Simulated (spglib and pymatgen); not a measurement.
# DyGaNi structure problem

DyGaNi: monoclinic, a = 9.7307 Å, b = 4.1905 Å, c = 6.8435 Å, α = 90.00°, β = 128.95°, γ = 90.00°.

Problem. Compute d for (3 1 -2) and (1 2 -1) and their interplanar angle.

Solution. d(3 1 -2) = 2.440 Å, d(1 2 -1) = 2.003 Å, angle between normals 39.1°; both lie in the zone [315].

Problem. Compute d for (-1 2 1) and (201) and their interplanar angle.

Solution. d(-1 2 1) = 2.003 Å, d(201) = 2.443 Å, angle between normals 85.5°; both lie in the zone [2 3 -4].

Problem. Compute d for (313) and (322) and their interplanar angle.

Solution. d(313) = 1.109 Å, d(322) = 1.184 Å, angle between normals 19.7°; both lie in the zone [-4 3 3].

Structure: Materials Project mp-1225754, relaxed with DFT. Analysis: spglib and pymatgen, 0.01 Å.
